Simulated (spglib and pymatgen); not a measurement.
Simulated powder pattern, Cu Kα1, λ = 1.54056 Å (kinematic, ideal powder, no thermal factors, no anomalous dispersion; the 14 strongest lines at most, above 1 %, up to 2θ = 90°):

```
2θ (°)  I/Imax (%)
------  ----------
24.87           20
28.39           12
28.83           41
30.01           53
32.61          100
34.45           45
35.48           33
41.44           55
48.16           18
48.75           19
54.24           17
58.75           11
68.82           22
71.45          9.8
```

Q: Which structure gives this pattern?
A) NdZn, Pm-3m (No. 221), a = b = c = 3.6708 Å, α = β = γ = 90.00°
B) InSb, F-43m (No. 216), a = b = c = 6.6332 Å, α = β = γ = 90.00°
C) NdSb2, Cmce (No. 64), a = 6.2816 Å, b = 6.1230 Å, c = 18.5631 Å, α = β = γ = 90.00°
D) Nd4Sb3, I-43d (No. 220), a = b = c = 9.5158 Å, α = β = γ = 90.00°

A: C, NdSb2, Cmce (No. 64), a = 6.2816 Å, b = 6.1230 Å, c = 18.5631 Å, α = β = γ = 90.00°

Other candidates: Nd4Sb3, DFT-relaxed, Materials Project mp-530; NdZn, DFT-relaxed, Materials Project mp-1053; InSb, DFT-relaxed, Materials Project mp-20012.

Structure: Materials Project mp-1102139, relaxed with DFT. Analysis: spglib and pymatgen, 0.01 Å.
